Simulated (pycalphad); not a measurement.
Source of the numbers: pycalphad with the COST 507 light-alloy database (1999); pressure 1 atm. The data set is of 1999 and partly superseded. Diffusion is slow at the low end, where real alloys seldom reach equilibrium.

**Ni-79.62Cu (wt.%): equilibrium cooling sequence**

```csv
T (°C),phases above,phases below
1202.4,liquid,fcc + liquid
1165.4,fcc + liquid,fcc
```

Changes were sought between steps of 75 K, so a narrower field can be missed.
